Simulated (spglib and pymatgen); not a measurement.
Simulated powder pattern, Fe Kα, λ = 1.93735 Å (kinematic, ideal powder, no thermal factors, no anomalous dispersion; the 14 strongest lines at most, above 1 %, up to 2θ = 90°):

```csv
2θ (°),I/Imax (%)
23.93,8.4
42.08,24
45.99,65
48.99,9.5
49.86,100
50.81,91
52.40,22
56.03,24
58.39,12
64.09,6.7
79.69,25
82.59,26
87.31,36
89.52,12
```

**Question.** Pick the candidate that matches the pattern.
A. ReOs, P-6m2 (No. 187), a = b = 2.7573 Å, c = 4.3824 Å, α = β = 90.00°, γ = 120.00°
B. HoRe2, P6₃/mmc (No. 194), a = b = 5.3957 Å, c = 8.7754 Å, α = β = 90.00°, γ = 120.00°
C. YHo, P-6m2 (No. 187), a = b = 3.6110 Å, c = 5.7992 Å, α = β = 90.00°, γ = 120.00°
D. HoIr, Pm-3m (No. 221), a = b = c = 3.3899 Å, α = β = γ = 90.00°

**Answer.** B, HoRe2, P6₃/mmc (No. 194), a = b = 5.3957 Å, c = 8.7754 Å, α = β = 90.00°, γ = 120.00°

Other candidates: YHo, DFT-relaxed, Materials Project mp-1215900; HoIr, DFT-relaxed, Materials Project mp-11476; ReOs, DFT-relaxed, Materials Project mp-1219509.

Structure: Materials Project mp-1102328, relaxed with DFT. By spglib and pymatgen, symprec 0.01 Å.
